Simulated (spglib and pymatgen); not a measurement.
Fe$_{3}$(PO$_{4}$)$_{2}$: one structure

```cif
data_Fe6O16P4
_chemical_formula_sum 'Fe6 P4 O16'
_space_group_name_H-M_alt 'P21/c'
_space_group_IT_number 14
_space_group_name_Hall '-P 2ybc'
_cell_length_a 6.01013
_cell_length_b 4.78004
_cell_length_c 10.35434
_cell_angle_alpha 90.000
_cell_angle_beta 90.935
_cell_angle_gamma 90.000
loop_
_atom_site_label
_atom_site_type_symbol
_atom_site_symmetry_multiplicity
_atom_site_Wyckoff_symbol
_atom_site_fract_x
_atom_site_fract_y
_atom_site_fract_z
_atom_site_occupancy
Fe1 Fe 4 e 0.23737 0.01701 0.28124 1
Fe2 Fe 2 b 0.50000 0.50000 0.50000 1
P1 P 4 e 0.25963 0.56529 0.10004 1
O1 O 4 e 0.74699 0.31811 0.03796 1
O2 O 4 e 0.27768 0.24603 0.10203 1
O3 O 4 e 0.53029 0.20946 0.33639 1
O4 O 4 e 0.06769 0.67414 0.18173 1
```

### Question
List the strongest reflections for Fe Kα radiation (λ = 1.93735 Å).

### Answer
Simulated powder pattern, Fe Kα, λ = 1.93735 Å (kinematic, ideal powder, no thermal factors, no anomalous dispersion; the 30 strongest lines at most, above 1 %, up to 2θ = 90°):

| 2θ (°) | I/Imax (%) | hkl |
|---|---|---|
| 18.55 | 41 | (100) |
| 25.79 | 13 | (011) |
| 28.83 | 56 | (102) |
| 32.07 | 100 | (111) |
| 37.62 | 30 | (200) |
| 40.51 | 68 | (013) |
| 44.10 | 11 | (202) |
| 44.66 | 76 | (-1 1 3) |
| 45.14 | 17 | (113) |
| 46.02 | 41 | (-2 1 1) |
| 46.33 | 26 | (211) |
| 47.82 | 11 | (020) |
| 48.40 | 13 | (104) |
| 49.16 | 11 | (021) |
| 50.38 | 12 | (014) |
| 56.53 | 11 | (-1 2 2) |
| 64.18 | 18 | (-3 1 1) |
| 64.96 | 17 | (115) |
| 66.58 | 24 | (-2 2 2) |
| 66.96 | 12 | (024) |
| 67.07 | 25 | (222) |
| 70.40 | 18 | (124) |
| 71.12 | 16 | (-1 0 6) |
| 73.52 | 22 | (313) |
| 74.70 | 12 | (-3 0 4) |
| 79.03 | 10 | (131) |
| 80.00 | 8.9 | (-2 0 6) |
| 80.30 | 16 | (400) |
| 86.56 | 11 | (017) |
| 86.89 | 12 | (-1 3 3) |

Coordinates from mp-19346 of the Materials Project (computed, not measured). (spglib and pymatgen; tolerance 0.01 Å.)
